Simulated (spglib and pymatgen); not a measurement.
Space group P2₁2₁2₁ (No. 19); a = 6.5974 Å, b = 6.8159 Å, c = 18.6664 Å, α = β = γ = 90.00°

```json
[
 {"atom": "Rb", "site": "4a", "symmetry": "1", "x": "0.5825", "y": "0.2099", "z": "0.1756"},
 {"atom": "Rb", "site": "4a", "symmetry": "1", "x": "0.1217", "y": "0.0739", "z": "0.4921"},
 {"atom": "S", "site": "4a", "symmetry": "1", "x": "0.4568", "y": "0.2064", "z": "0.3501"},
 {"atom": "S", "site": "4a", "symmetry": "1", "x": "0.2469", "y": "0.6226", "z": "0.1390"},
 {"atom": "S", "site": "4a", "symmetry": "1", "x": "0.9088", "y": "0.0768", "z": "0.0400"},
 {"atom": "S", "site": "4a", "symmetry": "1", "x": "0.0690", "y": "0.0880", "z": "0.1337"},
 {"atom": "S", "site": "4a", "symmetry": "1", "x": "0.0566", "y": "0.8242", "z": "0.1887"}
]
```

Primitive lattice vectors (Å):
```
 6.5974   0.0000   0.0000
 0.0000   6.8159   0.0000
 0.0000   0.0000  18.6664
```

Problem. Compute the reciprocal basis b1, b2, b3 (a_i·b_j = 2π δ_ij).

Solution. rows in 1/Å:
```
0.9524  0.0000  0.0000
0.0000  0.9218  0.0000
0.0000  0.0000  0.3366
```

Zone volume 0.2955 Å⁻³.

Problem. How many irreducible k-points remain of a Γ-centred 6×6×2 mesh, with time reversal?

Solution. 32 of 72.

The structure is the DFT-relaxed one (GGA, GGA+U or r2SCAN) of Materials Project entry mp-16911. (spglib and pymatgen; tolerance 0.01 Å.)
